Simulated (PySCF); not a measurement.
Gas-phase reaction: 4 C3H4 (propyne) ⇌ 5 C2H2 (acetylene) + 2 CH3

Method: PySCF energies plus ideal-gas RRHO corrections (1 bar). Table values come from the NASA 1993 polynomials. † marks an energy on the PBE0/def2-TZVP geometry and frequencies; other levels use their own. 6-31G* has spherical d functions here. Open shells (unrestricted): CH3 (multiplicity 2); the rest are closed-shell singlets. B3LYP is the form with VWN-RPA correlation.

| level | ΔH°(298 K), kJ |
|---|---|
| table | 696.8 |
| B3LYP/6-31G* | [?] |
| B3LYP/def2-TZVP† | 681.1 |
| BLYP/def2-TZVP† | [?] |
| HF/def2-TZVP† | 546.1 |
| PBE0/def2-QZVP† | [?] |
| PBE0/def2-SVP† | [?] |
| LDA/def2-TZVP† | 914.5 |

**Question.** Some entries are withheld; supply them.

**Answer.** 
- B3LYP/6-31G*, ΔH°(298 K), kJ: 752.2
- BLYP/def2-TZVP†, ΔH°(298 K), kJ: 649.3
- PBE0/def2-QZVP†, ΔH°(298 K), kJ: 750.8
- PBE0/def2-SVP†, ΔH°(298 K), kJ: 805.5
